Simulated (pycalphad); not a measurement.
All values are pycalphad results on the COST 507 light-alloy database (1999) (1 atm), not direct measurements. No gas phase is included, though pure Al would boil below 2777 °C. The database dates from 1999; later assessments differ in places, in temperatures and in the compounds included. Kinetics are ignored, which matters at the lower temperatures.

Al-98.72W (wt.%): equilibrium cooling sequence

| T (°C) | phases above | phases below |
|---|---|---|
| 1839.5 | bcc + liquid | bcc |
| 754.9 | bcc | AL4W + bcc |

Changes were sought between steps of 75 K, so a narrower field can be missed. At the top of the range, 2777 °C, the alloy is not yet fully liquid: it holds bcc + liquid.

Database names, with the compositions (at.%) that they take in these runs: AL4W: Al 80 W 20.
